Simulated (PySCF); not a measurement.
Gas-phase reaction: 2 Zn + 2 ICl → ZnI₂ + ZnCl₂

Energies from PySCF, thermal terms from the rigid-rotor harmonic-oscillator model, ideal gas at 1 bar. † marks an energy on the PBE0/def2-TZVP geometry and frequencies. MP2 and CCSD(T) freeze the core. All species are closed-shell singlets. I: scalar-relativistic def2 core potential, no spin-orbit coupling. Zn: all electrons, no relativistic terms. MP2 isn't extrapolated to the basis-set limit. CCSD(T) isn't extrapolated to the basis-set limit.

```csv
level,"ΔH°(298 K), kJ"
CCSD(T)/def2-SVP†,-670
CCSD(T)/def2-TZVPP†,(withheld)
M06-2X/def2-TZVP†,-680
MP2/def2-SVP†,-746
MP2/def2-TZVPP†,(withheld)
PBE0/def2-QZVP†,-666
PBE0/def2-SVP†,-714
r2SCAN/def2-TZVP†,-690
ωB97M-V/def2-TZVP†,(withheld)
ωB97X-V/def2-TZVP†,(withheld)
```

**Question.** Complete the blanks.

**Answer.** 
- CCSD(T)/def2-TZVPP†, ΔH°(298 K), kJ: -519
- MP2/def2-TZVPP†, ΔH°(298 K), kJ: -555
- ωB97M-V/def2-TZVP†, ΔH°(298 K), kJ: -655
- ωB97X-V/def2-TZVP†, ΔH°(298 K), kJ: -687
